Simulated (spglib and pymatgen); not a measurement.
Ta$_{3}$Ge: tetragonal, a = 10.2621 Å, b = 10.2621 Å, c = 5.2536 Å, α = 90.00°, β = 90.00°, γ = 90.00°.

**Question.** Compute d for (232) and (0 -1 3) and their interplanar angle.

**Answer.** d(232) = 1.930 Å, d(0 -1 3) = 1.726 Å, angle between normals 51.0°; both lie in the zone [11 -6 -2].

**Question.** Give the spacings of the planes (012) and (032) and the angle between them.

**Answer.** d(012) = 2.545 Å, d(032) = 2.083 Å, angle between normals 23.2°; both lie in the zone [-1 0 0].

**Question.** Compute d for (-1 2 2) and (-1 3 1) and their interplanar angle.

**Answer.** d(-1 2 2) = 2.280 Å, d(-1 3 1) = 2.761 Å, angle between normals 29.0°; both lie in the zone [-4 -1 -1].

Coordinates from mp-639805 of the Materials Project (computed, not measured). By spglib and pymatgen, symprec 0.01 Å.
